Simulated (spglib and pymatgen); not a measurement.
K(NiS)2 structure problem

The cell below is in an arbitrary setting: basis, origin, orientation and order of atoms are not standard.

```
K(NiS)2
1.0
    0.00000     3.81577     0.00000
    3.81577    -3.81577     0.00000
    5.72366    -1.90788    -6.26050
K Ni S
1 2 2
Direct
  0.41598   0.15761   0.66449
  0.41598   0.90761   0.16449
  0.41598   0.40761   0.16449
  0.72302   0.11817   0.35745
  0.10894   0.19705   0.97153
```

Question: What is the symmetry of this crystal? Give space group, standard cell and sites.

Answer: Tetragonal, point group 4/mmm, Pearson symbol tI10; the primitive cell holds 5 atoms. Sites, in one of the equivalent choices of origin:

Space group I4/mmm (No. 139); a = b = 3.816 Å, c = 12.521 Å, α = β = γ = 90.00°

```csv
atom,site,symmetry,x,y,z
K,2a,4/mmm,0.0000,0.0000,0.0000
Ni,4d,-4m2,0.0000,0.5000,0.2500
S,4e,4mm,0.0000,0.0000,0.3465
```

Structure: Materials Project mp-558518, relaxed with DFT. Worked out with spglib and pymatgen to 0.01 Å.
